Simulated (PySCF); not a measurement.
Gas-phase reaction: 3 SiCl + 3 SiH2Cl = 2 H3SiSiCl3 + 2 Si

Energies from PySCF, thermal terms from the rigid-rotor harmonic-oscillator model, ideal gas at 1 bar. † marks an energy on the PBE0/def2-TZVP geometry and frequencies; other levels use their own. 6-31G* has spherical d functions here. Open shells (unrestricted): SiCl (multiplicity 2, electronic degeneracy 4), SiH2Cl (multiplicity 2), Si (multiplicity 3, electronic degeneracy 9); the rest are closed-shell singlets. Spin-orbit splitting is ignored; it lowers the true energy and changes the entropy of SiCl, Si. B3LYP is the form with VWN-RPA correlation. SiH2Cl, H3SiSiCl3: computed as isolated molecules; such fragments, hydroxides, amides, oligomers or adducts are transient or little studied in the gas. The harmonic model lacks anharmonicity and excited electronic states, which grow with temperature; levels with a mode under 35 cm⁻¹ are left out. Internal rotation in H3SiSiCl3 is treated as a harmonic vibration of one conformer, which makes the entropy rough.

ΔH° and ΔS° at 298 K: B3LYP/def2-TZVP† -423 kJ, -412 J/K; BLYP/def2-TZVP† -377 kJ, -412 J/K; HF/6-31G* -429 kJ, -426 J/K.

Question: With the heat capacities included, give log10 K (1 bar) at 500, 800, 1200, 1600, 1800 K from B3LYP/def2-TZVP†, BLYP/def2-TZVP†, HF/6-31G*.

Answer: 
| T (K) | B3LYP/def2-TZVP† | BLYP/def2-TZVP† | HF/6-31G* |
|---|---|---|---|
| 500 | 22.9 | 18.1 | 22.7 |
| 800 | 6.8 | 3.8 | 6.4 |
| 1200 | -1.8 | -3.8 | -2.4 |
| 1600 | -5.9 | -7.4 | -6.6 |
| 1800 | -7.3 | -8.6 | -7.9 |
